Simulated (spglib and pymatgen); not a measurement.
Sc7(CCl5)2: one structure

The cell below is in an arbitrary setting: basis, origin, orientation and order of atoms are not standard.

```yaml
crystal:
  lattice:
    - [9.10780, -2.85096, 0.69362]
    - [7.38047, -4.35139, -11.00939]
    - [-18.27336, 7.22185, -13.72393]
  atoms:
    - { symbol: C, position: [0.65116, 0.96366, 0.24447] }
    - { symbol: C, position: [0.92256, 0.69226, 0.76567] }
    - { symbol: Cl, position: [0.03096, 0.58386, 0.38317] }
    - { symbol: Cl, position: [0.26816, 0.34666, 0.10137] }
    - { symbol: Cl, position: [0.58646, 0.02836, 0.43117] }
    - { symbol: Cl, position: [0.54276, 0.07206, 0.62697] }
    - { symbol: Cl, position: [0.71406, 0.90076, 0.05307] }
    - { symbol: Cl, position: [0.20026, 0.41456, 0.29047] }
    - { symbol: Cl, position: [0.98726, 0.62756, 0.57897] }
    - { symbol: Cl, position: [0.30556, 0.30926, 0.90877] }
    - { symbol: Cl, position: [0.37346, 0.24136, 0.71967] }
    - { symbol: Cl, position: [0.85966, 0.75516, 0.95707] }
    - { symbol: Sc, position: [0.67376, 0.94106, 0.16137] }
    - { symbol: Sc, position: [0.30916, 0.30566, 0.80557] }
    - { symbol: Sc, position: [0.26456, 0.35026, 0.20457] }
    - { symbol: Sc, position: [0.89996, 0.71486, 0.84877] }
    - { symbol: Sc, position: [0.97526, 0.63956, 0.68667] }
    - { symbol: Sc, position: [0.28686, 0.32796, 0.50507] }
    - { symbol: Sc, position: [0.59846, 0.01636, 0.32347] }
```

Reduce this cell to its standard setting and name the space group.

Monoclinic, point group 2/m, Pearson symbol mS38; the primitive cell holds 19 atoms. Sites, in one of the equivalent choices of origin:

Space group C2/m (No. 12); a = 18.8131 Å, b = 3.5088 Å, c = 11.9246 Å, α = γ = 90.00°, β = 100.05°

```json
[
 {"atom": "Sc", "site": "4i", "symmetry": "m", "x": "0.1816", "y": "0.0000", "z": "0.5068"},
 {"atom": "Sc", "site": "4i", "symmetry": "m", "x": "0.1995", "y": "0.5000", "z": "0.2782"},
 {"atom": "Sc", "site": "4i", "symmetry": "m", "x": "0.3437", "y": "0.0000", "z": "0.2694"},
 {"atom": "Sc", "site": "2a", "symmetry": "2/m", "x": "0.0000", "y": "0.0000", "z": "0.0000"},
 {"atom": "C", "site": "4i", "symmetry": "m", "x": "0.2606", "y": "0.0000", "z": "0.3751"},
 {"atom": "Cl", "site": "4i", "symmetry": "m", "x": "0.4520", "y": "0.0000", "z": "0.1208"},
 {"atom": "Cl", "site": "4i", "symmetry": "m", "x": "0.2854", "y": "0.5000", "z": "0.1280"},
 {"atom": "Cl", "site": "4i", "symmetry": "m", "x": "0.1219", "y": "0.0000", "z": "0.1340"},
 {"atom": "Cl", "site": "4i", "symmetry": "m", "x": "0.0739", "y": "0.0000", "z": "0.6265"},
 {"atom": "Cl", "site": "4i", "symmetry": "m", "x": "0.0963", "y": "0.5000", "z": "0.3850"}
]
```

Structure: Materials Project mp-29315, relaxed with DFT. Analysis: spglib and pymatgen, 0.01 Å.
